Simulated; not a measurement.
# KScS2: optical spectrum from first principles, part 2 of 3

Wanted: where KScS2 starts to absorb, how strongly, and its refractive index.

DFT, PBE, plane-wave PAW, default files, scalar-relativistic, independent-particle optical response without local fields.

So far. Step 2 (Ground state and bands): There is a gap, 1.74 eV on the path, so no carriers' term is needed. The cell is left with a pressure of 1.2 GPa and forces up to 0.03 eV/Å, as it stands unrelaxed at this level.

## Step 3: Spectrum

The spectrum is a sum over vertical transitions between filled and empty bands at the fixed density, so many empty bands are needed.

This step: DFT, PBE, plane-wave PAW, default files, scalar-relativistic, independent-particle optical response without local fields.

Input file input.yaml:

```yaml
crystal:
  lattice:
    - [1.9053, 1.1000254679, 7.2396666667]
    - [-1.9053, 1.1000254679, 7.2396666667]
    - [0.0, -2.2000509358, 7.2396666667]
  atoms:
    - { symbol: Sc, position: [0.5, 0.5, 0.5] }
    - { symbol: K, position: [0.0, 0.0, 0.0] }
    - { symbol: S, position: [0.76887, 0.76887, 0.76887] }
    - { symbol: S, position: [0.23113, 0.23113, 0.23113] }
kpoints:
  mp_grid: { grid: [7, 7, 7] }
scf:
  occupations: { method: fixed }
hamiltonian:
  xc: pbe
  pseudopotentials: { kind: paw }
output:
  optics:
    e_range: [0, 22]
    de: 0.05
    sigma: 0.15
    nscf_kmesh: { grid: [10, 10, 10] }
    bands: { spectra_wanted_up_to: 22 }
```

Run with:

```bash
$ dft run input.yaml --threads 4 --pin off --max-ram 8192MiB --backend cpu --events-out ev --progress --plain --runs-dir out
```

Numbers of over 12 decimals in the logs are rounded to 6 here.

Output:

```text
[...]
Crystal: 4 atoms, lattice volume = 91.041 Å³
Basis set: ecut = 420 eV, 1777 PW (Γ), FFT grids on a1−a3, a2−a3, a3
Bands: 20, of which v1, the nominal top of the filled ones, is band 16 counted from 1 (15 counted from 0)
Symmetry: 12 space group operations
[...]
k-points: 44 of 343
[...]
SCF iter   1: F=—  HF=-5484.800137 eV  |F-HF|=—  |Δ(HF+E_count)|=         —  Δρ=6.98e-4  dr2=5.76e-4  ethr=1.77e-3  ⟨swp⟩=4.3  Hψ=3883  notcnv=0  defer=47
[...]
SCF iter   8: F=-5484.799642 eV  HF=-5484.799642 eV  |F-HF|=1.82e-12  |Δ(HF+E_count)|=  7.91e-11  Δρ=6.12e-8  dr2=4.52e-12  ethr=1.00e-12  ⟨swp⟩=4.8  Hψ=3299  notcnv=0
SCF 1 converged in 8 iterations: F = -5484.799642 eV  dr2 = 4.52e-12
[...]
NSCF: frozen V_eff on 116 k-points
[...]
output.optics: what the bands over the 63 summed would add to eps1, eps2 and the energy-loss function is held between a lower and an upper bound (6 Lanczos steps). eps1, eps2 and their loss function (loss_summed_bands) are given on every row as the summed bands alone make them. Along an axis, on a row where the two bounds hold the loss function to about 1 % of the greater of itself and 0.5 % of |1/eps|, its cell (loss_completed) is given, with the completed eps1 and eps2 that it is formed of (a cell that is left empty reads nan in the table and null in the record). The two bounds hold it so along every axis on all 441 rows up to 22.000 eV. [rest of the remark cut]
SCF converged after 8 iterations
Free energy (F): -5484.799642 eV
[...]
Internal energy: -5484.799642 eV  (E = F + TS)
E sigma→0 (E₀):  -5484.799642 eV
Fermi energy:    6.162247 eV
[...]
--- Band table (eV; the first three rows and the last of 44) ---
  k-point 0: bands = [... 12 lower, 4.4065, 5.7341, 6.1622, 6.1622, 8.6290, 8.6290, 8.8578, 10.1385]
  k-point 1: bands = [... 12 lower, 4.4535, 5.2434, 5.7935, 5.8526, 8.5976, 8.9618, 9.1072, 10.1922]
  k-point 2: bands = [... 12 lower, 4.0768, 4.5505, 5.3557, 5.5008, 8.3779, 9.3922, 9.5563, 10.2069]
  k-point 43: bands = [... 12 lower, 4.4793, 5.3010, 5.3756, 5.8010, 8.5486, 8.9588, 9.3632, 10.0820]
```

It took 37 s on 4 threads of Intel Xeon Platinum 8375C at 2.90GHz (Ice Lake), shared host; peak memory 2 GiB.

Numbers from this step:

| Item | Value |
| --- | --- |
| electronic dielectric constant ε∞, mean over x, y and z (by symmetry where fewer were run) | 6.389 |
| absorption onset, first axis (α over 10⁴ cm⁻¹, or the direct gap if that lies higher) | 2.467 eV |
| main peak of Im epsilon, first axis | 2.963 eV |
| photocurrent from vertical transitions in a film 500 nm thick on a perfect mirror (two passes), AM1.5G, no front reflection, all carriers collected | 6.612 mA/cm² |
| least direct gap on the mesh | 2.467 eV |
| bands summed | 63 |
| spectra valid up to | 28.48 eV |
| program's estimate of the k-sum error in Im epsilon | 0.15 % |
| electrons in the f-sum | 24.10 |

The Im ε has structure finer than the step of the table below, so its rows give means over 0.5 eV, whole bins alone (the curve runs from 0 to 22 eV). Peaks (eV: height): E ∥ x or y 2.95: 12.3, 4.60: 9.65, 7.60: 4.85; E ∥ z 3.25: 4.21, 4.80: 9.60, 6.95: 5.61, 7.65: 7.18, 21.20: 1.59.

Im ε against photon energy; means over each step:

```
photon energy (eV)  E ∥ x or y   E ∥ z
               1.5           0       0
               2.0     0.00235  4.2e-5
               2.5        2.74   0.486
               3.0        10.8    3.68
               3.5        4.73    3.77
               4.0        3.67    3.27
               4.5        8.33    6.07
               5.0        7.54    7.95
               5.5        6.77    5.91
               6.0        5.68    4.53
               6.5        3.41    4.71
               7.0        2.77    5.18
               7.5        4.25    6.10
               8.0        3.76    5.41
               8.5        2.78    3.69
               9.0        3.20    3.42
               9.5        3.21    3.08
              10.0        2.99    2.94
              10.5        2.17    2.28
              11.0        2.24    2.25
              11.5        2.17    2.31
              12.0        2.02    2.05
              12.5        1.94    1.90
              13.0        1.60    1.65
              13.5        1.25    1.24
              14.0       0.961   0.715
              14.5       0.814   0.629
              15.0       0.664   0.700
              15.5       0.638   0.614
              16.0       0.510   0.460
              16.5       0.507   0.446
              17.0       0.568   0.540
              17.5       0.609   0.374
              18.0       0.909   0.403
              18.5       0.944   0.408
              19.0       0.958   0.416
              19.5       0.552   0.562
              20.0       0.731   0.982
              20.5       0.868    1.07
              21.0       0.907    1.39
              21.5       0.910    1.43
```

The Re ε by photon energy:

```
photon energy (eV)  E ∥ x or y    E ∥ z
               0.0        6.75     5.68
               0.5        6.83     5.72
               1.0        7.10     5.87
               1.5        7.67     6.17
               2.0        8.92     6.73
               2.5        13.6     8.33
               3.0        6.95     8.10
               3.5        2.78     6.25
               4.0        6.43     6.27
               4.5        6.85     9.37
               5.0        1.52     2.64
               5.5        1.44     2.85
               6.0       0.333     1.83
               6.5      -0.646     3.03
               7.0        1.14     1.75
               7.5        1.87     2.79
               8.0     -0.0302   -0.798
               8.5       0.369   -0.662
               9.0        1.02   -0.250
               9.5      0.0433   -0.345
              10.0      -0.356   -0.475
              10.5      -0.249   -0.341
              11.0      0.0789  -0.0172
              11.5      -0.199   -0.315
              12.0     -0.0405   -0.191
              12.5      -0.468   -0.903
              13.0      -0.434   -0.312
              13.5      -0.428   -0.908
              14.0      -0.305   -0.450
              14.5      -0.185   -0.122
              15.0      0.0462    0.102
              15.5       0.160  -0.0108
              16.0       0.271    0.191
              16.5       0.533    0.349
              17.0       0.555    0.428
              17.5       0.717    0.470
              18.0       0.939    0.643
              18.5       0.502    0.704
              19.0       0.458    0.908
              19.5       0.329     1.12
              20.0       0.872     1.15
              20.5       0.568    0.924
              21.0       0.629    0.899
              21.5       0.328    0.221
              22.0       0.199   -0.230
```

The loss function −Im 1/ε at q → 0 has structure finer than the step of the table below, so its rows give means over 0.5 eV, whole bins alone (the curve runs from 0 to 22 eV). Peaks (eV: height): E ∥ x or y 15.90: 1.62, 19.45: 1.41; E ∥ z 14.55: 1.61, 15.90: 1.99, 17.25: 1.41.

The loss function −Im 1/ε at q → 0 by energy loss; means over each step:

```
energy loss (eV)  E ∥ x or y    E ∥ z
             2.0      2.3e-5        0
             2.5      0.0118  0.00545
             3.0      0.0655   0.0461
             3.5       0.143   0.0683
             4.0      0.0690   0.0614
             4.5      0.0734   0.0513
             5.0       0.126    0.111
             5.5       0.141    0.143
             6.0       0.176    0.187
             6.5       0.295    0.155
             7.0       0.305    0.169
             7.5       0.201    0.143
             8.0       0.269    0.184
             8.5       0.352    0.266
             9.0       0.291    0.291
             9.5       0.312    0.322
            10.0       0.331    0.332
            10.5       0.456    0.426
            11.0       0.446    0.444
            11.5       0.461    0.424
            12.0       0.494    0.480
            12.5       0.497    0.468
            13.0       0.579    0.565
            13.5       0.716    0.546
            14.0       0.955     1.00
            14.5        1.19     1.50
            15.0        1.49     1.42
            15.5        1.48     1.65
            16.0        1.50     1.84
            16.5       0.985     1.36
            17.0       0.854     1.17
            17.5       0.666     1.06
            18.0       0.562    0.706
            18.5       0.791    0.602
            19.0       0.859    0.422
            19.5        1.15    0.356
            20.0       0.603    0.437
            20.5       0.797    0.533
            21.0       0.774    0.521
            21.5       0.966    0.684
```

The reflectivity at normal incidence has structure finer than the step of the table below, so its rows give means over 0.5 eV, whole bins alone (the curve runs from 0 to 22 eV). Peaks (eV: height): E ∥ x or y 2.95: 39.9, 4.70: 35.9, 6.30: 36.9, 7.75: 27.6, 10.10: 27.8, 13.25: 28.2, 19.30: 11.1; E ∥ z 2.80: 27.2, 4.80: 35.4, 7.00: 27.2, 7.90: 36.1, 12.55: 33.6, 13.70: 41.0, 15.45: 19.5.

Reflectivity at normal incidence against photon energy; means over each step:

```
photon energy (eV)  E ∥ x or y (%)  E ∥ z (%)
               0.5            20.0       16.9
               1.0            20.7       17.3
               1.5            22.1       18.2
               2.0            25.0       19.7
               2.5            33.1       23.8
               3.0            38.8       26.2
               3.5            23.3       23.1
               4.0            22.8       22.5
               4.5            33.4       30.4
               5.0            33.1       32.7
               5.5            32.1       27.5
               6.0            33.2       23.3
               6.5            29.1       22.8
               7.0            16.5       25.6
               7.5            22.8       28.7
               8.0            26.9       35.3
               8.5            20.4       30.7
               9.0            19.7       27.1
               9.5            23.8       26.7
              10.0            26.5       27.7
              10.5            23.3       25.7
              11.0            20.1       21.8
              11.5            22.3       24.8
              12.0            20.9       23.7
              12.5            25.4       30.3
              13.0            26.3       26.2
              13.5            27.3       38.2
              14.0            25.5       35.3
              14.5            22.6       23.9
              15.0            16.9       16.0
              15.5            13.0       18.3
              16.0            9.54       12.4
              16.5            4.66       7.15
              17.0            4.11       6.42
              17.5            3.06       4.77
              18.0            4.66       2.50
              18.5            7.18       1.95
              19.0            8.74       1.20
              19.5            7.38       1.71
              20.0            3.63       4.38
              20.5            6.30       5.48
              21.0            6.53       8.55
              21.5            9.78       15.1
```

Refractive index n and extinction k against photon energy:

```
photon energy (eV)  n, E ∥ x or y  k, E ∥ x or y  n, E ∥ z  k, E ∥ z
                 0           2.60              0      2.38         0
                 1           2.66              0      2.42         0
                 2           2.99              0      2.59         0
                 3           3.24           1.88      2.92     0.663
                 4           2.61          0.630      2.59     0.640
                 5           2.13           1.74      2.34      1.68
                 6           1.71           1.61      1.78      1.16
                 7           1.42          0.934      1.94      1.42
                 8           1.37           1.38      1.51      1.75
                 9           1.49           1.09      1.27      1.37
                10           1.17           1.31      1.15      1.34
                11           1.08           1.05      1.04      1.05
                12          0.992           1.01     0.946      1.04
                13          0.792           1.03     0.833      1.00
                14          0.575          0.797     0.431     0.797
                15          0.587          0.547     0.633     0.547
                16          0.646          0.384     0.582     0.384
                17          0.817          0.336     0.761     0.389
                18           1.07          0.446     0.836     0.237
                19          0.887          0.573     0.976     0.210
                20           1.01          0.372      1.16     0.446
                21          0.929          0.484      1.13     0.621
                22          0.671          0.501     0.517     0.705
```

At chosen wavelengths:

```
wavelength (nm)  n xy   k xy  R (%) xy     1/α xy   n z    k z  R (%) z      1/α z
           1064  2.69  0.000      21.0  over 1 mm  2.44  0.000     17.5  over 1 mm
            800  2.78  0.000      22.2  over 1 mm  2.49  0.000     18.3  over 1 mm
            633  2.96  0.000      24.5  over 1 mm  2.58  0.000     19.5  over 1 mm
            532  3.35  0.027      29.2     1.5 µm  2.74  0.001     21.6      50 µm
            450  3.91  1.102      38.3      32 nm  3.12  0.364     27.0      98 nm
            365  1.98  1.356      26.1      21 nm  2.63  0.748     23.5      39 nm
            193  1.15  1.540      34.3    10.0 nm  2.04  1.097     21.9      14 nm
```

Rows near the edge hang on the gap, which this functional as a rule makes too small, and phonon-assisted absorption is left out.

A film 1 µm thick would pass 47 % of daylight and look yellow in transmission (x = 0.483, y = 0.497). A larger true gap would move the edge to shorter wavelengths and change the colour.

At 1064 nm the birefringence n(z) − n(x) is -0.253: the crystal is uniaxial negative at this level.

The f-sum over the summed bands holds 24.1 of the cell's 32 electrons outside the frozen cores, 16 of which lie in bands more than 12 eV below the Fermi level, whose transitions come at higher energies. Up to 22 eV the strength has a mean oscillator energy of 6.8 eV, well above the main peak, so higher transitions carry much of it.

(Part 2 of 3 ends here.)

[Logs are printed without paths, hosts, clocks, repeated set-up lines and the standing remarks that a program may print on its own settings, such as how far it seeks lower states.]

[Hosts, paths, dates, database ids (printed as entryN), source tags and the programs' standing remarks are cut or masked in the printed files.]
